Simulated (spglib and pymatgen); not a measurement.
BeTe in P6₃mc

Space group P6₃mc (No. 186); a = b = 3.997 Å, c = 6.587 Å, α = β = 90.00°, γ = 120.00°

| atom | site | symmetry | x | y | z |
|---|---|---|---|---|---|
| Be | 2b | 3m. | 0.3333 | 0.6667 | 0.0004 |
| Te | 2b | 3m. | 0.3333 | 0.6667 | 0.3746 |

Problem. What layers does a cut along (110) meet, and what is the surface unit cell?

Solution. Surface mesh 6.587 Å × 6.922 Å, angle 90.0°, area 45.60 Å². The stacking repeats (up to a lateral shift) every 1.998 Å. Layers (atoms within 0.1 Å grouped), per mesh:

| layer | height (Å) | atoms | gap to next (Å) |
|---|---|---|---|
| 1 | 0.00 | Be2 Te2 | 2.00 |

The structure is the DFT-relaxed one (GGA, GGA+U or r2SCAN) of Materials Project entry mp-1183441. (spglib and pymatgen; tolerance 0.01 Å.)
